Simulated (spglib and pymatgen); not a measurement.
Ba₂SmCu₃O₇: one structure

```cif
data_Ba2Cu3O7Sm
_chemical_formula_sum 'Ba2 Sm1 Cu3 O7'
_space_group_name_H-M_alt 'Pmmm'
_space_group_IT_number 47
_space_group_name_Hall '-P 2 2'
_cell_length_a 3.87768
_cell_length_b 3.93909
_cell_length_c 11.85358
_cell_angle_alpha 90.000
_cell_angle_beta 90.000
_cell_angle_gamma 90.000
loop_
_space_group_symop_operation_xyz
  'x, y, z'
  '-x, -y, -z'
  '-x, -y, z'
  'x, y, -z'
  'x, -y, -z'
  '-x, y, z'
  '-x, y, -z'
  'x, -y, z'
loop_
_atom_site_label
_atom_site_type_symbol
_atom_site_symmetry_multiplicity
_atom_site_Wyckoff_symbol
_atom_site_fract_x
_atom_site_fract_y
_atom_site_fract_z
_atom_site_occupancy
Ba1 Ba 2 t 0.50000 0.50000 0.17988 1
Sm1 Sm 1 h 0.50000 0.50000 0.50000 1
Cu1 Cu 2 q 0.00000 0.00000 0.34940 1
Cu2 Cu 1 a 0.00000 0.00000 0.00000 1
O1 O 2 q 0.00000 0.00000 0.15860 1
O2 O 2 r 0.00000 0.50000 0.37443 1
O3 O 2 s 0.50000 0.00000 0.37461 1
O4 O 1 e 0.00000 0.50000 0.00000 1
```

Task: List the strongest reflections for Cu Kα radiation (λ = 1.54184 Å).

Result: Simulated powder pattern, Cu Kα, λ = 1.54184 Å (kinematic, ideal powder, no thermal factors, no anomalous dispersion; the 30 strongest lines at most, above 1 %, up to 2θ = 90°):

```
2θ (°)  I/Imax (%)    hkl
------  ----------  -----
7.46            15  (001)
22.50          9.9  (003)
22.57           12  (010)
22.93          7.5  (100)
32.09           91  (013)
32.35          100  (103)
32.40           93  (110)
37.95          3.7  (005)
38.00          6.0  (014)
38.22          3.9  (104)
39.81           29  (113)
45.94           20  (006)
46.09           28  (020)
46.86           27  (200)
52.61          2.7  (210)
57.33           36  (116)
57.43           38  (123)
57.92           33  (213)
67.11           12  (026)
67.71           12  (206)
67.83           16  (220)
76.22          4.9  (019)
76.37          5.4  (109)
76.44          7.4  (033)
76.61          7.7  (130)
77.74          7.6  (303)
77.76          7.4  (310)
81.06          3.4  (133)
82.19          3.3  (313)
85.82           12  (226)
```

The structure is the DFT-relaxed one (GGA, GGA+U or r2SCAN) of Materials Project entry mp-21451. Analysis: spglib and pymatgen, 0.01 Å.
